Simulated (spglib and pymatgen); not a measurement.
Simulated powder pattern, Cu Kα1, λ = 1.54056 Å (kinematic, ideal powder, no thermal factors, no anomalous dispersion; the 14 strongest lines at most, above 1 %, up to 2θ = 90°):

| 2θ (°) | I/Imax (%) |
|---|---|
| 13.50 | 38 |
| 22.49 | 50 |
| 25.06 | 22 |
| 27.87 | 27 |
| 28.58 | 33 |
| 33.32 | 89 |
| 33.92 | 100 |
| 35.23 | 30 |
| 36.00 | 19 |
| 38.54 | 54 |
| 39.96 | 26 |
| 54.79 | 19 |
| 55.65 | 19 |
| 60.20 | 21 |

**Question.** Pick the candidate that matches the pattern.
A. Tb3Si3Ni, Imm2 (No. 44), a = 3.9351 Å, b = 4.1540 Å, c = 17.4606 Å, α = β = γ = 90.00°
B. Tb2Sc3Si4, Pnma (No. 62), a = 7.0997 Å, b = 14.0045 Å, c = 7.4135 Å, α = β = γ = 90.00°
C. Tb2CoSi2, C2/m (No. 12), a = 10.4647 Å, b = 4.1472 Å, c = 10.0106 Å, α = γ = 90.00°, β = 119.11°
D. Ce2ScSi2, P4/mbm (No. 127), a = b = 7.2759 Å, c = 4.3522 Å, α = β = γ = 90.00°

**Answer.** B, Tb2Sc3Si4, Pnma (No. 62), a = 7.0997 Å, b = 14.0045 Å, c = 7.4135 Å, α = β = γ = 90.00°

Other candidates: Ce2ScSi2, DFT-relaxed, Materials Project mp-1205723; Tb2CoSi2, DFT-relaxed, Materials Project mp-1205642; Tb3Si3Ni, DFT-relaxed, Materials Project mp-1217636.

Structure: Materials Project mp-1208563, relaxed with DFT. By spglib and pymatgen, symprec 0.01 Å.
